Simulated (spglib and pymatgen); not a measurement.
The cell below is in an arbitrary setting: basis, origin, orientation and order of atoms are not standard.

```
CELL_PARAMETERS angstrom
      3.09718    -8.37948    -6.70238
     -6.64220    -6.92059   -13.02690
     15.93288     0.63090    -2.73106
ATOMIC_POSITIONS crystal
  Cs 0.56068 0.21860 0.34442
  Cs 0.81717 0.59036 0.71617
  Cs 0.14396 0.63532 0.34442
  Cs 0.06068 0.92802 0.55384
  Cs 0.90045 0.71649 0.92559
  Cs 0.64396 0.34474 0.55384
  Cs 0.68892 0.29977 0.92559
  Cs 0.77220 0.63532 0.34442
  Cs 0.40045 0.00708 0.71617
  Cs 0.18892 0.21860 0.34442
  Cs 0.27220 0.71649 0.92559
  Cs 0.31717 0.29977 0.92559
  Ga 0.98056 0.88422 0.80167
  Ga 0.48056 0.05088 0.46834
  K  0.12346 0.83658 0.25404
  K  0.98056 0.09851 0.01597
  K  0.62346 0.45562 0.37308
  K  0.48056 0.83658 0.25404
  K  0.83767 0.47948 0.89693
  K  0.33767 0.09851 0.01597
  Sb 0.98056 0.74493 0.66239
  Sb 0.73056 0.46755 0.13501
  Sb 0.48056 0.19017 0.60762
  Sb 0.23056 0.96755 0.13501
  Sb 0.06270 0.19017 0.60762
  Sb 0.89842 0.77231 0.18977
  Sb 0.56270 0.16279 0.08024
  Sb 0.39842 0.74493 0.66239
```

Task: Determine the space group and list the independent atoms.

Result: Hexagonal, point group 6/mmm, Pearson symbol hP28; the primitive cell holds 28 atoms. Sites, in one of the equivalent choices of origin:

Space group P6₃/mmc (No. 194); a = 11.168 Å, b = 11.168 Å, c = 11.704 Å, α = 90.00°, β = 90.00°, γ = 120.00°

```json
[
 {"atom": "K", "site": "6h", "symmetry": "mm2", "x": "0.1190", "y": "0.2381", "z": "0.2500"},
 {"atom": "Cs", "site": "12k", "symmetry": ".m.", "x": "0.4188", "y": "0.2094", "z": "0.0416"},
 {"atom": "Ga", "site": "2c", "symmetry": "-6m2", "x": "0.3333", "y": "0.6667", "z": "0.2500"},
 {"atom": "Sb", "site": "6h", "symmetry": "mm2", "x": "0.0548", "y": "0.5274", "z": "0.2500"},
 {"atom": "Sb", "site": "2a", "symmetry": "-3m.", "x": "0.0000", "y": "0.0000", "z": "0.0000"}
]
```

Structure: Materials Project mp-541811, relaxed with DFT. Worked out with spglib and pymatgen to 0.01 Å.
